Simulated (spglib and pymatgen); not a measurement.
# NaHSO₄: one structure

Given:

```
CELL_PARAMETERS angstrom
      5.18827     0.00000     0.00000
      0.00000     7.60295     0.00000
     -3.60304     0.00000     8.75997
ATOMIC_POSITIONS crystal
  Na 0.98689 0.00927 0.70148
  Na 0.01311 0.99073 0.29852
  Na 0.01311 0.50927 0.79852
  Na 0.98689 0.49073 0.20148
  H  0.61937 0.96147 0.87298
  H  0.38063 0.03853 0.12702
  H  0.38063 0.46147 0.62702
  H  0.61937 0.53853 0.37298
  S  0.59550 0.22626 0.93621
  S  0.40450 0.77374 0.06379
  S  0.40450 0.72626 0.56379
  S  0.59550 0.27374 0.43621
  O  0.30143 0.24316 0.83437
  O  0.69857 0.75684 0.16563
  O  0.69857 0.74316 0.66563
  O  0.30143 0.25684 0.33437
  O  0.63346 0.17012 0.09200
  O  0.36654 0.82988 0.90800
  O  0.36654 0.67012 0.40800
  O  0.63346 0.32988 0.59200
  O  0.72207 0.07131 0.86650
  O  0.27793 0.92869 0.13350
  O  0.27793 0.57131 0.63350
  O  0.72207 0.42869 0.36650
  O  0.76362 0.37985 0.93789
  O  0.23638 0.62015 0.06211
  O  0.23638 0.87985 0.56211
  O  0.76362 0.12015 0.43789
```

Q: Find the space group, the conventional cell and the occupied Wyckoff positions.

A: Monoclinic, point group 2/m, Pearson symbol mP28; the primitive cell holds 28 atoms. Sites, in one of the equivalent choices of origin:

Space group P2₁/c (No. 14); a = 5.188 Å, b = 7.603 Å, c = 9.472 Å, α = 90.00°, β = 112.36°, γ = 90.00°

```json
[
 {"atom": "Na", "site": "4e", "symmetry": "1", "x": "0.0131", "y": "0.9907", "z": "0.2985"},
 {"atom": "H", "site": "4e", "symmetry": "1", "x": "0.3806", "y": "0.0385", "z": "0.1270"},
 {"atom": "S", "site": "4e", "symmetry": "1", "x": "0.4045", "y": "0.7737", "z": "0.0638"},
 {"atom": "O", "site": "4e", "symmetry": "1", "x": "0.3014", "y": "0.2568", "z": "0.3344"},
 {"atom": "O", "site": "4e", "symmetry": "1", "x": "0.6335", "y": "0.1701", "z": "0.0920"},
 {"atom": "O", "site": "4e", "symmetry": "1", "x": "0.2779", "y": "0.9287", "z": "0.1335"},
 {"atom": "O", "site": "4e", "symmetry": "1", "x": "0.2364", "y": "0.6201", "z": "0.0621"}
]
```

Structure: Materials Project mp-634378, relaxed with DFT. Analysis: spglib and pymatgen, 0.01 Å.
